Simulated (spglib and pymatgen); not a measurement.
## CaBPd$_{3}$: a form to analyse

Space group Pm-3m (No. 221); a = b = c = 4.2784 Å, α = β = γ = 90.00°

| atom | site | symmetry | x | y | z |
|---|---|---|---|---|---|
| Ca | 1b | m-3m | 0.5000 | 0.5000 | 0.5000 |
| B | 1a | m-3m | 0.0000 | 0.0000 | 0.0000 |
| Pd | 3d | 4/mm.m | 0.0000 | 0.0000 | 0.5000 |

### Question
List the strongest reflections for Cu Kα radiation (λ = 1.54184 Å).

### Answer
Simulated powder pattern, Cu Kα, λ = 1.54184 Å (kinematic, ideal powder, no thermal factors, no anomalous dispersion; the 30 strongest lines at most, above 1 %, up to 2θ = 90°):

```csv
2θ (°),d (Å),I/Imax (%),hkl
20.76,4.278,14,(100)
29.53,3.025,6.9,(110)
36.37,2.470,100,(111)
42.25,2.139,53,(200)
47.52,1.913,5.8,(210)
52.38,1.747,2.9,(211)
61.28,1.513,32,(220)
65.44,1.426,2.7,(221)+(300)
69.47,1.353,1.2,(310)
73.40,1.290,34,(311)
77.25,1.235,11,(222)
81.03,1.187,1.2,(320)
84.78,1.143,1.5,(321)
```

Structure: Materials Project mp-1206909, relaxed with DFT. (spglib and pymatgen; tolerance 0.01 Å.)
